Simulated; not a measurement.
Consider the optical edge of Rb2LiVO4 (Cmc2_1).

```xyz
16
Lattice="2.9395 -5.8505 0.0000 2.9395 5.8505 0.0000 0.0000 0.0000 7.9330" Properties=species:S:1:pos:R:3 pbc="T T T"
Rb    2.9395   -1.2286    7.5268
Rb    2.9395    1.2286    3.5603
Rb    2.9395    5.1285    4.7059
Rb    2.9395   -5.1285    0.7394
Li    2.9395    3.5232    1.3613
Li    2.9395   -3.5232    5.3278
V     2.9395   -2.2290    3.0891
V     2.9395    2.2290    7.0556
O     1.5515   -1.6943    2.2347
O     4.3275    1.6943    6.2012
O     4.3275   -1.6943    2.2347
O     1.5515    1.6943    6.2012
O     2.9395   -1.5679    4.6702
O     2.9395    1.5679    0.7037
O     2.9395   -3.9198    3.3604
O     2.9395    3.9198    7.3269
```

The cell and positions come from the Crystallography Open Database and are kept as given unless a step says otherwise.

A Bethe-Salpeter run (r2SCAN orbitals; 4×4×2 mesh, bands v24 to c9, scissors 2.629 eV, screening to 150 eV, broadening 0.15 eV) has a direct gap of 7.06 eV among its transition levels and RPA ε∞ of 2.51, 2.56 and 2.60.

**Question.** How strongly is the lowest exciton bound, is it bright, and where is the triplet?

The lowest singlet lies at 4.104 eV, 2.952 eV below the direct gap of 7.056 eV; it is dark (under 2 % of the strongest listed), and the first strong state is at 4.149 eV. The lowest triplet lies 345 meV below the lowest singlet, which need not be its partner. Averaged over the axes and within the window, the tallest peak of ε₂ lies at 10.1 eV without the electron-hole interaction and at 10.8 eV with it (not always the same feature), and its height goes from 3.6 to 4.6; the share of the area under ε₂ that lies below the direct gap goes from 4 % (broadening alone) to 9 %. One cell of this mesh carries a screened Coulomb term of about 0.78 eV (Madelung constant of a cube times e² over ε∞ and the supercell's size, a rough estimate for this lattice), and the binding is 3.8 times that, so the term does not set it; only a second mesh can show it settled.

Limits: static screening, a rigid shift from a G0W0 run not at the basis limit; no spin polarisation; d states lean on the start; no spin-orbit coupling; coarse k mesh.

Measured cost: 12 s on 1 × NVIDIA GB200 (shared by up to 2 runs) with 24 threads of Arm Neoverse V2, shared host (G0W0 and BSE, r2SCAN, Rb2LiVO4, 16 atoms, k-mesh 4×4×2, cutoff 500 eV, 443 empty bands, screening cutoff 150 eV, plasmon pole).

[Paths, hosts, dates, memory and timing lines, banners, echoed tables and standing remarks are left out of the program output.]

[Logs are printed without paths, hosts, clocks, repeated set-up lines and the standing remarks that a program may print on its own settings, such as how far it seeks lower states.]

[Runs of the session that timed out or met a known fault of the program may be left out.]

[Cells called generated may have been cut or substituted from an entry of the Crystallography Open Database or the Materials Project.]

[Hosts, paths, dates, database ids (printed as entryN), source tags and the programs' standing remarks are cut or masked in the printed files.]
